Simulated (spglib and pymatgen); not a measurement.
# TiSiIr structure problem

Space group Pnma (No. 62); a = 6.2612 Å, b = 3.8565 Å, c = 7.2069 Å, α = β = γ = 90.00°

| atom | site | symmetry | x | y | z |
|---|---|---|---|---|---|
| Ti | 4c | .m. | 0.0231 | 0.2500 | 0.1800 |
| Si | 4c | .m. | 0.2274 | 0.7500 | 0.3766 |
| Ir | 4c | .m. | 0.1564 | 0.2500 | 0.5622 |

Task: Which reflections appear in the electron diffraction pattern down [011]?

Result: one of each Friedel pair, out to 0.70 1/Å (kinematic intensities, thin crystal, no double diffraction; above 0.5 % of the strongest):

| hkl | g (1/Å) | d (Å) | I (%) |
|---|---|---|---|
| 0 1 -1 | 0.294 | 3.400 | 6.7 |
| 200 | 0.319 | 3.131 | 14 |
| 1 1 -1 | 0.335 | 2.988 | 45 |
| 1 -1 1 | 0.335 | 2.988 | 45 |
| 2 1 -1 | 0.434 | 2.303 | 100 |
| 2 -1 1 | 0.434 | 2.303 | 100 |
| 3 1 -1 | 0.562 | 1.779 | 8.8 |
| 3 -1 1 | 0.562 | 1.779 | 8.8 |
| 0 2 -2 | 0.588 | 1.700 | 17 |
| 1 2 -2 | 0.609 | 1.641 | 10 |
| 1 -2 2 | 0.609 | 1.641 | 10 |
| 400 | 0.639 | 1.565 | 0.5 |
| 2 2 -2 | 0.669 | 1.494 | 22 |
| 2 -2 2 | 0.669 | 1.494 | 22 |
| 4 1 -1 | 0.703 | 1.422 | 13 |
| 4 -1 1 | 0.703 | 1.422 | 13 |

The structure is the DFT-relaxed one (GGA, GGA+U or r2SCAN) of Materials Project entry mp-1103248. By spglib and pymatgen, symprec 0.01 Å.
